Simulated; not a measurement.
## (SrS)1(AgBr)3 [001] superlattice, started as rocksalt type: phonons and vibrational spectra

How does (SrS)1(AgBr)3 [001] superlattice, started as rocksalt type vibrate, and is this structure a minimum?

Main program and level: unnamed code; DFT PBEsol, scalar-relativistic, plane waves, PAW.

The structure was built from a prototype and need not be the compound's stable phase.

### Step 1. The starting structure

The structure is tetragonal, space group P4/mmm (No. 123). Conventional cell: a = 4.124 Å, b = 4.124 Å, c = 11.665 Å, α = 90.00°, β = 90.00°, γ = 90.00°. Nearest to Ag lie 5 Br at 2.92 Å and 1 S at 2.92 Å. Nearest to Ag lie 6 Br at 2.92 Å. Br has 5 Ag at 2.92 Å and 1 Sr at 2.92 Å nearest. Br has 6 Ag at 2.92 Å nearest. Nearest to S lie 4 Sr at 2.92 Å and 2 Ag at 2.92 Å. Nearest to Sr lie 2 Br at 2.92 Å and 4 S at 2.92 Å. Farther neighbours and most contacts between anions are not listed.

### Step 2. Coarse relaxation

The start is far from rest, so a relaxation with loose tolerances brings it close first.

input.yaml reads:

```yaml
crystal:
  lattice:
    - [2.91625, 2.91625, 0.0]
    - [-2.91625, 2.91625, 0.0]
    - [0.0, 0.0, 11.665]
  atoms:
    - { symbol: Ag, position: [0.5, 0.5, 0.25] }
    - { symbol: Ag, position: [0.0, 0.0, 0.5] }
    - { symbol: Ag, position: [0.5, 0.5, 0.75] }
    - { symbol: Br, position: [0.0, 0.0, 0.25] }
    - { symbol: Br, position: [0.5, 0.5, 0.5] }
    - { symbol: Br, position: [0.0, 0.0, 0.75] }
    - { symbol: S, position: [0.5, 0.5, 0.0] }
    - { symbol: Sr, position: [0.0, 0.0, 0.0] }
kpoints:
  mp_grid: { grid: [6, 6, 2] }
hamiltonian:
  xc: pbesol
scf:
  occupations: { method: gaussian, width: 0.1 }
output:
  forces: true
  stress: true
  eigenvalues: true
relax:
  adjacent_minimum: "off"
  f_tol: 0.05
  max_steps: 80
  cell: { stress_tol: 0.5 }
```

The run is started by

```
dft run input.yaml --threads 8 --pin off --max-ram 14336MiB --backend cpu --events-out ev --progress --plain --runs-dir out
```

Numbers of over 12 decimals in the logs are rounded to 6 here.

The log of the run:

```text
The last accepted step is kept in <dir> (removed where the run ends without a failure and the disk answers)
Engine: dft, aarch64-unknown-linux-gnu
Pseudopotentials: kind: paw
Pseudopotential: Ag, paw, valence charge 19, recommended cutoff 420 eV (normal), Ag.paw
Pseudopotential: Br, paw, valence charge 7, recommended cutoff 420 eV (normal), Br.paw
[...]
- [-2.898145, 2.898145, 0.0]
    - [0.0, 0.0, 11.372120]
  atoms:
    - { symbol: Ag, position: [0.5, 0.5, 0.226070] }
    - { symbol: Ag, position: [0, 0, 0.5] }
    - { symbol: Ag, position: [0.5, 0.5, 0.773930] }
    - { symbol: Br, position: [0, 0, 0.263411] }
    - { symbol: Br, position: [0.5, 0.5, 0.5] }
    - { symbol: Br, position: [0, 0, 0.736589] }
    - { symbol: S, position: [0.5, 0.5, -2.9277641177276807e-19] }
    - { symbol: Sr, position: [0, 0, -2.9277641177276807e-19] }
[key lines of the parts left out:]
SCF converged after 4 iterations
Free energy (F): -35159.351827 eV
Fermi energy:    8.408477 eV
P = ⅓ Tr σ = -0.0334 GPa (-0.334 kbar)
```

Run time: 12 s. Hardware: 8 threads of Arm Neoverse V2, shared host; peak memory 0.86 GiB.

The steps of the relaxation:

```
step  energy less that of the first step (eV)  largest force component (eV/Å)  pressure (GPa)  volume (Å³)
   1                                   0.0000                          0.9041           -1.45       198.41
   2                                  -0.2698                          0.3294           -0.36       191.94
   3                                  -0.3475                          0.0795            1.13       187.08
   4                                  -0.3613                          0.0572           -0.23       191.61
   5                                  -0.3630                          0.0069           -0.04       191.03
  6*                                  -0.3619                          0.0069           -0.03       191.03
```

Relaxation steps marked * repeat the geometry before them on a plane-wave basis chosen anew for their cell, so energy and pressure can jump there.

Forces are held to the 16 operations that the run works with; a distortion that breaks them can't arise in this run.

```
conventional cell, symmetrised  before   after  change
                         a (Å)   4.124   4.099  -0.6 %
                         b (Å)   4.124   4.099  -0.6 %
                         c (Å)  11.665  11.372  -2.5 %
              volume (Å³/atom)   24.80   23.88  -3.7 %
```

The atoms that moved most (Å, as changes of fractional coordinates times the final cell):

```
atom     dx     dy      dz  length
 Ag3  0.000  0.000   0.272   0.272
 Ag1  0.000  0.000  -0.272   0.272
 Br6  0.000  0.000  -0.153   0.153
 Br4  0.000  0.000   0.153   0.153
```

This step gave:

```yaml
pressure: -0.03336 GPa
volume_per_atom: 23.88 Å³
gap_on_the_k_mesh: 0.4839 eV
direct_gap_on_mesh: 1.352 eV
```

In this step the volume went from 24.80 to 23.88 Å³/atom.

### Step 3. Relaxation

The cell and atoms are relaxed, since residual forces and stress would shift the frequencies.

input.yaml reads:

```yaml
crystal:
  lattice:
    - [2.8981449713, 2.8981449713, 0.0]
    - [-2.8981449713, 2.8981449713, 0.0]
    - [0.0, 0.0, 11.3721196944]
  atoms:
    - { symbol: Ag, position: [0.5, 0.5, 0.2260695026] }
    - { symbol: Ag, position: [0.0, 0.0, 0.5] }
    - { symbol: Ag, position: [0.5, 0.5, 0.7739304974] }
    - { symbol: Br, position: [0.0, 0.0, 0.2634108372] }
    - { symbol: Br, position: [0.5, 0.5, 0.5] }
    - { symbol: Br, position: [0.0, 0.0, 0.7365891628] }
    - { symbol: S, position: [0.5, 0.5, 0.0] }
    - { symbol: Sr, position: [0.0, 0.0, 0.0] }
kpoints:
  mp_grid: { grid: [8, 8, 4] }
hamiltonian:
  xc: pbesol
scf:
  occupations: { method: gaussian, width: 0.02 }
output:
  forces: true
  stress: true
  eigenvalues: true
relax:
  adjacent_minimum: "off"
  f_tol: 0.005
  max_steps: 80
  cell: { stress_tol: 0.05 }
```

The log of the run:

```text
[...]
Crystal: 8 atoms, lattice volume = 191.034 Å³
Basis set: ecut = 420 eV, 3703 PW (Γ), exchange–correlation on 60×60×160 points (8 copies of the dense FFT grid, shifted against one another)
Bands: 57, of which v1, the nominal top of the filled ones, is band 47 counted from 1 (46 counted from 0)
Symmetry: 16 space group operations
[...]
k-points: 45 of 256
[...]
- [2.893166, 2.893166, 0.0]
    - [-2.893166, 2.893166, 0.0]
    - [0.0, 0.0, 11.404036]
  atoms:
    - { symbol: Ag, position: [0.5, 0.5, 0.225304] }
    - { symbol: Ag, position: [0, 0, 0.5] }
    - { symbol: Ag, position: [0.5, 0.5, 0.774696] }
    - { symbol: Br, position: [0, 0, 0.263269] }
    - { symbol: Br, position: [0.5, 0.5, 0.5] }
    - { symbol: Br, position: [0, 0, 0.736731] }
    - { symbol: S, position: [0.5, 0.5, 0.0] }
    - { symbol: Sr, position: [0, 0, 0.0] }
[key lines of the parts left out:]
SCF converged after 4 iterations
Free energy (F): -35159.353388 eV
Fermi energy:    8.416025 eV
P = ⅓ Tr σ = -0.0081 GPa (-0.081 kbar)
```

Wall time 19 s (8 threads); peak memory 0.97 GiB; 2.4 min of CPU time.

Relaxation path:

```
step  energy less that of the first step (eV)  largest force component (eV/Å)  pressure (GPa)  volume (Å³)
   1                                   0.0000                          0.0068           -0.04       191.03
   2                                  -0.0002                          0.0116            0.02       190.81
   3                                  -0.0004                          0.0067            0.01       190.86
   4                                  -0.0004                          0.0013           -0.01       190.91
  5*                                  -0.0003                          0.0013           -0.01       190.91
```

Relaxation steps marked * repeat the geometry before them on a plane-wave basis chosen anew for their cell, so energy and pressure can jump there.

Forces are held to the 16 operations that the run works with; a distortion that breaks them can't arise in this run.

```
conventional cell, symmetrised  before   after  change
                         a (Å)   4.099   4.092  -0.2 %
                         b (Å)   4.099   4.092  -0.2 %
                         c (Å)  11.372  11.404  +0.3 %
              volume (Å³/atom)   23.88   23.86  -0.1 %
```

Numbers from this step:

| Property | Result |
| --- | --- |
| pressure | -0.008096 GPa |
| gap on the k-mesh | 0.4580 eV |
| volume per atom | 23.86 Å³ |
| direct gap on mesh | 1.353 eV |

In this step the volume went from 23.88 to 23.86 Å³/atom.

### Step 4. Relaxing to small forces for the phonons

Phonons need a cell at rest on their own settings, so the relaxation is repeated with tight tolerances on forces and stress on the k mesh and occupations of the first response run.

input.yaml reads:

```yaml
crystal:
  lattice:
    - [2.8931658684, 2.8931658684, 0.0]
    - [-2.8931658684, 2.8931658684, 0.0]
    - [0.0, 0.0, 11.4040355418]
  atoms:
    - { symbol: Ag, position: [0.5, 0.5, 0.2253038313] }
    - { symbol: Ag, position: [0.0, 0.0, 0.5] }
    - { symbol: Ag, position: [0.5, 0.5, 0.7746961687] }
    - { symbol: Br, position: [0.0, 0.0, 0.2632690117] }
    - { symbol: Br, position: [0.5, 0.5, 0.5] }
    - { symbol: Br, position: [0.0, 0.0, 0.7367309883] }
    - { symbol: S, position: [0.5, 0.5, 0.0] }
    - { symbol: Sr, position: [0.0, 0.0, 0.0] }
kpoints:
  mp_grid: { grid: [8, 8, 4] }
hamiltonian:
  xc: pbesol
scf:
  occupations: { method: fixed }
output:
  forces: true
  stress: true
  eigenvalues: true
relax:
  adjacent_minimum: "off"
  f_tol: 0.001
  max_steps: 60
  cell: { stress_tol: 0.01 }
```

The log of the run:

```text
[...]
Crystal: 8 atoms, lattice volume = 190.913 Å³
Basis set: ecut = 420 eV, 3719 PW (Γ), exchange–correlation on 60×60×160 points (8 copies of the dense FFT grid, shifted against one another)
Bands: 57, of which v1, the nominal top of the filled ones, is band 47 counted from 1 (46 counted from 0)
Symmetry: 16 space group operations
[...]
k-points: 45 of 256
[...]
- [2.893101, 2.893101, 0.0]
    - [-2.893101, 2.893101, 0.0]
    - [0.0, 0.0, 11.402933]
  atoms:
    - { symbol: Ag, position: [0.5, 0.5, 0.225291] }
    - { symbol: Ag, position: [0, 0, 0.500000] }
    - { symbol: Ag, position: [0.5, 0.5, 0.774709] }
    - { symbol: Br, position: [0, 0, 0.263249] }
    - { symbol: Br, position: [0.5, 0.5, 0.500000] }
    - { symbol: Br, position: [0, 0, 0.736751] }
    - { symbol: S, position: [0.5, 0.5, 0] }
    - { symbol: Sr, position: [0, 0, 0] }
[key lines of the parts left out:]
SCF converged after 8 iterations
Free energy (F): -35159.353389 eV
Fermi energy:    8.188440 eV
P = ⅓ Tr σ = 0.0000 GPa (0.000 kbar)
```

Wall time 16 s (8 threads); peak memory 0.97 GiB; 2 min of CPU time.

Little changed from the start: no atom moved by 0.005 Å and no cell edge by 0.1 %.

This step gave:

```
pressure           : 1.17e-5 GPa
gap on the k-mesh  : 0.4585 eV
direct gap on mesh : 1.354 eV
```

The largest force component left is 0.47 meV/Å and the pressure is 0.000 GPa, within the tolerances set. The cell now holds 23.86 Å³/atom.

(Part 1 of 3 ends here.)

[Logs are printed without paths, hosts, clocks, repeated set-up lines and the standing remarks that a program may print on its own settings, such as how far it seeks lower states.]

[Hosts, paths, dates, database ids (printed as entryN), source tags and the programs' standing remarks are cut or masked in the printed files.]
